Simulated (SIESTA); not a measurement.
Input and output of a self-consistent single point for Br (Cm, 4 atoms in the cell) (SIESTA).

Level of theory: SIESTA 5.4.2 with GGA PBE, numerical atomic orbitals DZP, PseudoDojo PBE standard norm-conserving potentials (rewritten from UPF to PSML).

```xyz
4
Lattice="2.2333 -3.3250 0.0000 2.2333 3.3250 0.0000 0.0000 0.0000 8.6938" Properties=species:S:1:pos:R:3 pbc="T T T"
Br     3.8457     0.0000     7.7788
Br     2.8541     0.0000     3.3819
Br     1.6124     0.0000     5.3119
Br     0.6209     0.0000     0.9650
```

Reference input (self-consistent single point, DFT, GGA PBE, numerical atomic orbitals DZP, PseudoDojo PBE standard norm-conserving potentials (rewritten from UPF to PSML)): XC.functional = GGA; XC.authors = PBE; potentials = PseudoDojo PBE standard; PAO.BasisSize = DZP; PAO.EnergyShift = 0.005 Ry; MeshCutoff = 400 Ry; kgrid.MonkhorstPack = 6 6 2; OccupationFunction = FD; ElectronicTemperature = 0.02 eV; MaxSCFIterations = 150; SCF.Mixer.Method = Pulay; SCF.Mixer.Weight = 0.2. This run's input differs from it in these lines:

```diff
@@ -29,5 +29,5 @@
 %block kgrid.MonkhorstPack
-    6   0   0  0.0
-    0   6   0  0.0
-    0   0   2  0.0
+   14   0   0  0.5
+    0  14   0  0.5
+    0   0   6  0.5
 %endblock kgrid.MonkhorstPack
```

Log, with long lists cut:

```
        iscf     Eharris(eV)        E_KS(eV)     FreeEng(eV)     dDmax    Ef(eV) dHmax(eV)
   scf:    1    -1706.872622    -1710.550340    -1710.550340  0.628932 -4.134373  1.288281
   scf:    2    -1710.821514    -1710.692799    -1710.692799  0.033783 -4.326729  0.853644
   scf:    3    -1710.880435    -1710.805813    -1710.805813  0.061981 -4.702332  0.177950
   scf:    4    -1710.821840    -1710.814324    -1710.814324  0.011310 -4.737854  0.059816
   scf:    5    -1710.817695    -1710.816153    -1710.816153  0.005354 -4.753092  0.027803
   [... 4 lines left out ...]
   scf:   10    -1710.816407    -1710.816407    -1710.816407  0.000019 -4.754328  0.000186
   scf:   11    -1710.816407    -1710.816407    -1710.816407  0.000012 -4.754394  0.000070
   scf:   12    -1710.816407    -1710.816407    -1710.816407  0.000011 -4.754423  0.000022
   scf:   13    -1710.816407    -1710.816407    -1710.816407  0.000004 -4.754422  0.000007
SCF Convergence by DM+H criterion
max |DM_out - DM_in|         :     0.0000041652
max |H_out - H_in|      (eV) :     0.0000069610
SCF cycle converged after 13 iterations

Using DM_out to compute the final energy and forces

siesta: E_KS(eV) =            -1710.8164

siesta: E_KS - E_eggbox =     -1710.8164

siesta: Atomic forces (eV/Ang):
     1   -1.057055   -0.000000   -1.851677
     2    0.694090    0.000000   -1.208208
     3   -0.693010    0.000000    1.238122
     4    1.055585    0.000000    1.821624
   Tot   -0.000390    0.000000   -0.000139
   Max    1.851677
   Res    1.038163    sqrt( Sum f_i^2 / 3N )
   Max    1.851677    constrained

Stress tensor Voigt[x,y,z,yz,xz,xy] (kbar):      -18.71       -1.28      -52.48       -0.00       -9.18       -0.00
(Free)E + p*V (eV/cell)    -1708.8696
   [... lines left out ...]
siesta: FreeEng =     -1710.816407
   [... lines left out ...]
siesta:    -0.011678   -0.000000   -0.005729
siesta:    -0.000000   -0.000800    0.000000
siesta:    -0.005729   -0.000000   -0.032755

siesta: Cell volume =        129.114736 Ang**3

siesta: Pressure (static):
siesta:                Solid            Molecule  Units
siesta:           0.00016422          0.00052131  Ry/Bohr**3
siesta:           0.01507780          0.04786485  eV/Ang**3
siesta:          24.15730395         76.68795003  kBar
```

The run converged in 13 iterations. Against the reference run the free energy hardly moves (within 1 meV/atom), the pressure stays at 2.42 GPa, the largest force hardly changes (2.130 to 2.132 eV/Å) and the gap on the mesh goes from 1.777 to 1.806 eV.

The starting cell has typed, rounded lattice constants, without a prior relaxation at this level. Its lattice was rescaled by up to half a per cent. One atom was moved a little off its site on purpose. Values carry the incompleteness of an atom-centred basis. Forces in this geometry exceed 1 eV/Å. The shifted mesh does not hold Γ, so a gap read on it misses any band edge there.

Cost on one core of a shared machine: roughly 60 s.
